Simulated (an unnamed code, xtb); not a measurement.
One start, two levels: [Si(Me)3Cl]+ (intended: bonds 1 Cl–Si, 9 C–H, 3 C–Si), torsions set: C1-Si2-C3-H9 = 90 deg, C1-Si2-C4-H12 = -60 deg.

```xyz
14

C     -1.6042    -0.5284     0.6660
Si    -0.0055     0.3963     0.2000
C      0.0841     0.6792    -1.6815
C      1.5260    -0.5575     0.8107
Cl    -0.0311     2.2216     1.1204
H     -1.6419    -1.5088     0.2013
H     -1.6801    -0.6708     1.7402
H     -2.4858     0.0202     0.3475
H     -0.3765     1.6219    -1.9623
H      1.1126     0.7002    -2.0282
H     -0.4297    -0.1085    -2.2250
H      1.5116    -0.6766     1.8897
H      2.4446    -0.0397     0.5496
H      1.5756    -1.5494     0.3712
```
Charge +1, spin multiplicity 2.

With GFN2-xTB (xtb) the first stationary point (minimum) lies 2.09 kcal/mol below the start; the intended bonds are there; point group Cs.

What does PBE0/def2-TZVP, unrestricted in the unnamed code give from the same start?

The same connectivity: the first stationary point (minimum) lies 14.6 kcal/mol below the start; the intended bonds are there; point group Cs.
Bond lengths (Å): C1–Si2 2.187, C1–H6 1.089, C1–H7 1.086, C1–H8 1.086, Si2–C3 1.837, Si2–C4 1.837, Si2–Cl5 2.007, C3–H9 1.091, C3–H10 1.098, C3–H11 1.092, C4–H12 1.091, C4–H13 1.098, C4–H14 1.092; angles (°): Si2–C1–H6 96.0, Si2–C1–H7 101.2, Si2–C1–H8 101.2, H6–C1–H7 117.5, H6–C1–H8 117.5, H7–C1–H8 117.1, C1–Si2–C3 101.6, C1–Si2–C4 101.6, C1–Si2–Cl5 97.9, C3–Si2–C4 121.3, C3–Si2–Cl5 114.6, C4–Si2–Cl5 114.6, Si2–C3–H9 112.3, Si2–C3–H10 106.7 (the first ones only). GFN2-xTB: This xTB method has no spin polarisation; the multiplicity only sets the occupations.
PBE0: <S²> = 0.75. Bonds are judged by distance (1.2 times the sum of covalent radii, 1.32 for bridging hydrogen, 1.5 where pieces are held stiffly; atoms across a flat four-ring of two O, N, S or halogen bridges, and doubly bridged s-block atoms, are not joined).
